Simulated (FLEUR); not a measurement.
# Collinear magnetic orders of ScCo with FLEUR

Aim: find out whether ScCo carries moments, and which collinear order costs least.

Method: PBE; all-electron FLAPW, Dirac cores, scalar-relativistic bands, in FLEUR MaX-R8.1.

## 1. The starting structure

It takes space group Pm-3m (No. 221, cubic). Conventional cell: a = 3.145 Å, b = 3.145 Å, c = 3.145 Å, α = 90.00°, β = 90.00°, γ = 90.00°. Sc has 8 Co at 2.72 Å nearest. Co has 8 Sc at 2.72 Å nearest. Farther neighbours are not listed.

Coordinates:

```
Sc Co
1.0
     3.14500    0.00000    0.00000
     0.00000    3.14500    0.00000
     0.00000    0.00000    3.14500
Sc Co
1 1
Direct
  0.50000 0.50000 0.50000
  0.00000 0.00000 0.00000
```

## 2. Start 1: ferro +

The parallel start is the test of whether parallel moments hold.

inpgen writes inp.xml from crystal.txt; cutoffs, mixing, functional, smearing and local orbitals are then set in the file. The k list default-1 (kpts.xml, not shown) is a Γ-centred 8×8×8 mesh; where the ranks do not divide the number of points, some are split in two of half the weight.

inp.xml

```
<?xml version="1.0" encoding="UTF-8" standalone="no"?>
<fleurInput fleurInputVersion="0.39">
   <comment>
      ScCo
   </comment>
   <calculationSetup>
      <cutoffs Kmax="3.6" Gmax="10.8" GmaxXC="10.8" numbands="0"/>
      <scfLoop itmax="90" minDistance="0.00002" maxIterBroyd="15" imix="Anderson" alpha="0.05" precondParam="0.0" spinf="2.0" sdNocoIR="T"/>
      <coreElectrons ctail="T" frcor="F" kcrel="0" coretail_lmax="0"/>
      <xcFunctional name="pbe" relativisticCorrections="F"/>
      <magnetism jspins="2"/>
      <soc l_soc="F" theta="0.0" phi="0.0" spav="F"/>
      <expertModes spex="0" secvar="F"/>
      <geometryOptimization l_f="F" forcealpha="1.0" forcemix="BFGS" epsdisp="0.00001" epsforce="0.00001"/>
      <ldaU l_linMix="F" mixParam="0.05" spinf="1.0"/>
   </calculationSetup>
   <cell>
      <bzIntegration valenceElectrons="28.0" mode="hist" fermiSmearingEnergy="0.00293995">
         <kPointListSelection listName="default-1"/>
         <xi:include xmlns:xi="http://www.w3.org/2001/XInclude" href="kpts.xml"> </xi:include>
      </bzIntegration>
      <xi:include xmlns:xi="http://www.w3.org/2001/XInclude" href="sym.xml"> </xi:include>
      <bulkLattice scale="1.0">
         <bravaisMatrix>
            <row-1>    5.9431886618669996     0.0000000000000000     0.0000000000000000</row-1>
            <row-2>    0.0000000000000000     5.9431886618669996     0.0000000000000000</row-2>
            <row-3>    0.0000000000000000     0.0000000000000000     5.9431886618669996</row-3>
         </bravaisMatrix>
      </bulkLattice>
   </cell>
   <atomSpecies>
      <species name="Scandium (Sc)" element="Sc" atomicNumber="21">
         <mtSphere radius="2.51" gridPoints="829" logIncrement="0.015"/>
         <atomicCutoffs lmax="10" lnonsphr="8"/>
         <electronConfig flipSpins="F">
            <coreConfig>(1s1/2) (2s1/2) (2p1/2) (2p3/2)</coreConfig>
            <valenceConfig>(3s1/2) (3p1/2) (3p3/2) (4s1/2) (3d3/2) (3d5/2)</valenceConfig>
            <stateOccupation state="(3d3/2)" spinUp="0.200000" spinDown="0.200000"/>
            <stateOccupation state="(3d5/2)" spinUp="0.300000" spinDown="0.300000"/>
         </electronConfig>
         <energyParameters s="4" p="4" d="3" f="4"/>
         <lo type="SCLO" l="0" n="3" eDeriv="0"/>
         <lo type="SCLO" l="1" n="3" eDeriv="0"/>
      </species>
      <species name="Cobalt (Co2.000" element="Co" atomicNumber="27">
         <mtSphere radius="2.51" gridPoints="829" logIncrement="0.015"/>
         <atomicCutoffs lmax="10" lnonsphr="8"/>
         <electronConfig flipSpins="F">
            <coreConfig>(1s1/2) (2s1/2) (2p1/2) (2p3/2)</coreConfig>
            <valenceConfig>(3s1/2) (3p1/2) (3p3/2) (4s1/2) (3d3/2) (3d5/2)</valenceConfig>
            <stateOccupation state="(3d3/2)" spinUp="1.5" spinDown="1.3"/>
            <stateOccupation state="(3d5/2)" spinUp="3.0" spinDown="1.2"/>
         </electronConfig>
         <energyParameters s="4" p="4" d="3" f="4"/>
         <lo type="SCLO" l="0" n="3" eDeriv="0"/>
         <lo type="SCLO" l="1" n="3" eDeriv="0"/>
      </species>
   </atomSpecies>
   <atomGroups>
      <atomGroup species="Scandium (Sc)">
         <relPos label="                   1">1.000/2.000 1.000/2.000 1.000/2.000</relPos>
         <force calculate="T" relaxXYZ="TTT"/>
      </atomGroup>
      <atomGroup species="Cobalt (Co2.000">
         <relPos label="                   2">.0000000000 .0000000000 .0000000000</relPos>
         <force calculate="T" relaxXYZ="TTT"/>
      </atomGroup>
   </atomGroups>
   <output dos="F" band="F" slice="F">
      <bandDOS minEnergy="-.5*Htr" maxEnergy="0.5*Htr" sigma="0.015" storeEVData="T"/>
      <plotting iplot="0" polar="F">
         <plot TwoD="T" vec1="  1.0  0.0  0.0" vec2="  0.0  1.0  0.0" vec3="  0.0  0.0  1.0" zero="  0.0  0.0  0.0" file="plot"/>
      </plotting>
      <moessbauerParams electricFieldGradient="F" isomerShift="F" coreHyperfine="F" valenceHyperfine="F"/>
   </output>
</fleurInput>
```

crystal.txt

```
ScCo
&input film=F cartesian=F /
3.14500000000  0.00000000000  0.00000000000
0.00000000000  3.14500000000  0.00000000000
0.00000000000  0.00000000000  3.14500000000
1.8897261246
1.0 1.0 1.0

2
21 0.50000000000  0.50000000000  0.50000000000
27 0.00000000000  0.00000000000  0.00000000000 : 2.000

&kpt div1=8 div2=8 div3=8 gamma=T /
```

On the command line:

```bash
$ OMP_NUM_THREADS=1 inpgen -f crystal.txt > inpgen.log  # inp.xml is then edited as shown
$ OMP_NUM_THREADS=1 mpirun -n 4 fleur_MPI > fleur.log
```

The log of the run:

```text
Welcome to FLEUR        (www.flapw.de)
      MaX-Release 8.1          (www.max-centre.eu)

 ========== k-point set info ==========
 Selected k-point list: default-1
 k-point list type: mesh
 0 x 0 x 0
 Number of k points: 36

 ------------Calculation Setup---------------------------
 Number of MPI-tasks      :            4
 Number of PE/node        :            4
 Number of OMP-threads    :            1
 k-points in parallel     :            4
 pe's per k-point         :            1
 No of k-point loops      :            9
 Eigenvalue solver        :       lapack
 Number of basis functions:          187
 Approximate size of matrices (H+S) per k-point:         0.001 GB
 --------------------------------------------------------
 Iteration:     1   Distance:      28.46306660 me/bohr^3
 Iteration:     2   Distance:      22.99730789 me/bohr^3
 Iteration:     3   Distance:      17.20184705 me/bohr^3
 Iteration:     4   Distance:      17.32132932 me/bohr^3
 Iteration:     5   Distance:       5.41532004 me/bohr^3
 Iteration:     6   Distance:       8.85252445 me/bohr^3
 Iteration:     7   Distance:       3.96832674 me/bohr^3
 Iteration:     8   Distance:       8.71988687 me/bohr^3
 Iteration:     9   Distance:       8.83864097 me/bohr^3
 Iteration:    10   Distance:       1.54456213 me/bohr^3
[... 12 iterations left out ...]
 Iteration:    23   Distance:       0.01540267 me/bohr^3
 Iteration:    24   Distance:       0.01221796 me/bohr^3
 Iteration:    25   Distance:       0.00420396 me/bohr^3
 Iteration:    26   Distance:       0.00249533 me/bohr^3
 Iteration:    27   Distance:       0.00017333 me/bohr^3
 Iteration:    28   Distance:       0.00010414 me/bohr^3
 Iteration:    29   Distance:       0.00005876 me/bohr^3
 Iteration:    30   Distance:       0.00005653 me/bohr^3
 Iteration:    31   Distance:       0.00005022 me/bohr^3
 Iteration:    32   Distance:       0.00001637 me/bohr^3

 ********************************************************************
 Run finished successfully
 Stop message:
   all done
 ********************************************************************

--- out.xml (last complete iteration) ---
<iteration numberForCurrentRun="   32" overallNumber="   32">
         <energyParameters units="Htr">
            <atomicEP atomType="1" spin="1" branch="4s" branchLowest="-1.47" branchHighest="2.09" value="0.2209055650"/>
            <atomicEP atomType="1" spin="1" branch="4p" branchLowest="-0.65" branchHighest="2.56" value="0.3276335291"/>
            <atomicEP atomType="1" spin="1" branch="3d" branchLowest="-9.99" branchHighest="0.62" value="0.3450344609"/>
            <atomicEP atomType="1" spin="1" branch="4f" branchLowest="-9.99" branchHighest="2.84" value="0.6010973637"/>
            <loAtomicEP atomType="1" spin="1" branch="3s" branchLowest="-16.90" branchHighest="-1.47" value="-1.4971494445"/>
            <loAtomicEP atomType="1" spin="1" branch="3p" branchLowest="-13.74" branchHighest="-0.65" value="-0.7132799944"/>
            <atomicEP atomType="2" spin="1" branch="4s" branchLowest="-3.18" branchHighest="1.31" value="0.1844557776"/>
            <atomicEP atomType="2" spin="1" branch="4p" branchLowest="-1.83" branchHighest="1.84" value="0.3248690167"/>
            <atomicEP atomType="2" spin="1" branch="3d" branchLowest="-9.99" branchHighest="0.33" value="0.2483735920"/>
            <atomicEP atomType="2" spin="1" branch="4f" branchLowest="-9.99" branchHighest="3.09" value="0.6445101883"/>
            <loAtomicEP atomType="2" spin="1" branch="3s" branchLowest="-32.45" branchHighest="-3.18" value="-3.1851458287"/>
            <loAtomicEP atomType="2" spin="1" branch="3p" branchLowest="-27.70" branchHighest="-1.83" value="-1.8367880185"/>
            <atomicEP atomType="1" spin="2" branch="4s" branchLowest="-1.47" branchHighest="2.09" value="0.2085024756"/>
            <atomicEP atomType="1" spin="2" branch="4p" branchLowest="-0.65" branchHighest="2.55" value="0.3147196242"/>
            <atomicEP atomType="1" spin="2" branch="3d" branchLowest="-9.99" branchHighest="0.61" value="0.3364921436"/>
            <atomicEP atomType="1" spin="2" branch="4f" branchLowest="-9.99" branchHighest="2.84" value="0.5876704188"/>
            <loAtomicEP atomType="1" spin="2" branch="3s" branchLowest="-16.90" branchHighest="-1.47" value="-1.5007113800"/>
            <loAtomicEP atomType="1" spin="2" branch="3p" branchLowest="-13.74" branchHighest="-0.65" value="-0.7170504096"/>
            <atomicEP atomType="2" spin="2" branch="4s" branchLowest="-3.16" branchHighest="1.32" value="0.1819574584"/>
            <atomicEP atomType="2" spin="2" branch="4p" branchLowest="-1.81" branchHighest="1.85" value="0.3204080038"/>
            <atomicEP atomType="2" spin="2" branch="3d" branchLowest="-9.99" branchHighest="0.35" value="0.2640660607"/>
            <atomicEP atomType="2" spin="2" branch="4f" branchLowest="-9.99" branchHighest="3.10" value="0.6385719210"/>
            <loAtomicEP atomType="2" spin="2" branch="3s" branchLowest="-32.44" branchHighest="-3.16" value="-3.1636475041"/>
            <loAtomicEP atomType="2" spin="2" branch="3p" branchLowest="-27.70" branchHighest="-1.81" value="-1.8158258455"/>
         </energyParameters>
         <bandgap value="0.0109957343" units="eV"/>
         <sumValenceSingleParticleEnergies value="-21.8229963157" units="Htr"/>
         <FermiEnergy value="0.2912274780" units="Htr"/>
         <valenceDensity>
            <mtCharges spin="1">
               <mtCharge atomType="1" total="4.6650985" s="1.1180703" p="3.0655598" d="0.4661457" f="0.0121510"/>
               <mtCharge atomType="2" total="8.4859616" s="1.2940314" p="3.1809956" d="4.0035499" f="0.0055233"/>
            </mtCharges>
            <mtCharges spin="2">
               <mtCharge atomType="1" total="4.7973056" s="1.1243522" p="3.0818592" d="0.5746027" f="0.0134719"/>
               <mtCharge atomType="2" total="8.0213034" s="1.2827465" p="3.2163326" d="3.5138378" f="0.0063113"/>
            </mtCharges>
            <spinDependentCharge spin="1" total="14.1149859" interstitial="0.9639258" mtSpheres="13.1510601"/>
            <spinDependentCharge spin="2" total="13.8850141" interstitial="1.0664050" mtSpheres="12.8186090"/>
            <totalCharge value="28.0000000000"/>
         </valenceDensity>
         <coreStates atomType="     1" atomicNumber=" 21" spin="1" kinEnergy="    357.4578336733" eigValSum="   -219.1559166977" lostElectrons=" 0.000000">
            <state n="1" l="0" j="0.5" energy="-161.0404897329" weight="1.0000000000"/>
            <state n="2" l="0" j="0.5" energy="-16.9014232899" weight="1.0000000000"/>
            <state n="2" l="1" j="0.5" energy="-13.8517022204" weight="1.0000000000"/>
            <state n="2" l="1" j="1.5" energy="-13.6811507273" weight="2.0000000000"/>
         </coreStates>
         <coreStates atomType="     1" atomicNumber=" 21" spin="2" kinEnergy="    357.4489554283" eigValSum="   -219.1591659835" lostElectrons=" 0.000000">
            <state n="1" l="0" j="0.5" energy="-161.0406209326" weight="1.0000000000"/>
            <state n="2" l="0" j="0.5" energy="-16.9022910972" weight="1.0000000000"/>
            <state n="2" l="1" j="0.5" energy="-13.8524448127" weight="1.0000000000"/>
            <state n="2" l="1" j="1.5" energy="-13.6819045705" weight="2.0000000000"/>
         </coreStates>
         <coreStates atomType="     2" atomicNumber=" 27" spin="1" kinEnergy="    624.9035423650" eigValSum="   -393.9764898239" lostElectrons=" 0.000000">
            <state n="1" l="0" j="0.5" energy="-278.4027471644" weight="1.0000000000"/>
            <state n="2" l="0" j="0.5" energy="-32.4490845605" weight="1.0000000000"/>
            <state n="2" l="1" j="0.5" energy="-28.0713717114" weight="1.0000000000"/>
            <state n="2" l="1" j="1.5" energy="-27.5266431938" weight="2.0000000000"/>
         </coreStates>
         <coreStates atomType="     2" atomicNumber=" 27" spin="2" kinEnergy="    625.0049464323" eigValSum="   -393.9438868549" lostElectrons=" 0.000000">
            <state n="1" l="0" j="0.5" energy="-278.4028417253" weight="1.0000000000"/>
            <state n="2" l="0" j="0.5" energy="-32.4390210720" weight="1.0000000000"/>
            <state n="2" l="1" j="0.5" energy="-28.0639849656" weight="1.0000000000"/>
            <state n="2" l="1" j="1.5" energy="-27.5190195460" weight="2.0000000000"/>
         </coreStates>
         <allElectronCharges>
            <spinDependentCharge spin="1" total="24.1149859" interstitial="0.9639258" mtSpheres="23.1510601"/>
            <spinDependentCharge spin="2" total="23.8850141" interstitial="1.0664050" mtSpheres="22.8186090"/>
            <totalCharge value="47.9999999990"/>
         </allElectronCharges>
         <magneticMomentsInMTSpheres units="muBohr">
            <globalMagMoment atomType="1" vec="0.00000   0.00000  -0.13221"/>
            <localMagMoment atomType="1" vec="0.00000   0.00000  -0.13221"/>
            <globalMagMoment atomType="2" vec="0.00000   0.00000   0.46466"/>
            <localMagMoment atomType="2" vec="0.00000   0.00000   0.46466"/>
         </magneticMomentsInMTSpheres>
         <moessbauerParams unitsHFF="kG" unitsIS="e/bohr^3" unitsEFG="Htr/bohr^2">
         </moessbauerParams>
         <totalEnergy value="    -2157.7316552645" units="Htr">
            <sumOfEigenvalues value="    -1248.0584556757">
               <coreElectrons value="-1226.2354593601"/>
               <valenceElectrons value="-21.8229963157"/>
            </sumOfEigenvalues>
            <densityCoulombPotentialIntegral value="-3304.8570457774"/>
            <densityEffectivePotentialIntegral value="-3433.0311673309"/>
            <chargeDenXCDenIntegral value="-98.8129885267"/>
            <FockExchangeEnergyValence value="0.0000000000"/>
            <FockExchangeEnergyCore value="0.0000000000"/>
            <atomTypeDependentContributions atomType="1">
               <electronNucleiInteractionDifferentMTs value="904.5341612853"/>
               <MadelungTerm value="-9.0075051018"/>
            </atomTypeDependentContributions>
            <atomTypeDependentContributions atomType="2">
               <electronNucleiInteractionDifferentMTs value="1671.0397752612"/>
               <MadelungTerm value="-6.8814138559"/>
            </atomTypeDependentContributions>
            <tkbTimesEntropy value="0.0008413692"/>
            <freeEnergy value="-2157.7324966336"/>
            <extrapolationTo0K value="-2157.7320759491"/>
         </totalEnergy>
         <densityConvergence units="me/bohr^3">
            <chargeDensity spin="1" distance="0.0000100613"/>
            <chargeDensity spin="2" distance="0.0000118405"/>
            <overallChargeDensity distance="0.0000163721"/>
            <spinDensity distance="0.0000146563"/>
         </densityConvergence>
      </iteration>
```

The job ended after 15 s (4 MPI ranks of Intel Xeon 6975P-C (Granite Rapids), shared host; peak memory 0.27 GiB; 59 s of CPU time).

Read from the output:

* free energy: -58714.8924 eV
* program's band gap on this mesh (in a metal only a level spacing): 0.01100 eV
* magnetization: 0.23 μB
* final state: ferromagnetic, with opposed induced moments
* largest moment: 0.4647 μB

After 32 cycles the largest moment stands at 0.465 μB.

(Part 1 of 4 ends here.)

[Logs and program files are shortened in this print: banners, set-up blocks, solver, clock and traceback lines can be left out without a mark of their own.]

[Logs are printed without paths, hosts, clocks, repeated set-up lines and the standing remarks that a program may print on its own settings, such as how far it seeks lower states.]

[Hosts, paths, dates, database ids (printed as entryN), source tags and the programs' standing remarks are cut or masked in the printed files.]

[Where a cell is said to come from a database of computed structures, the database is the Materials Project.]
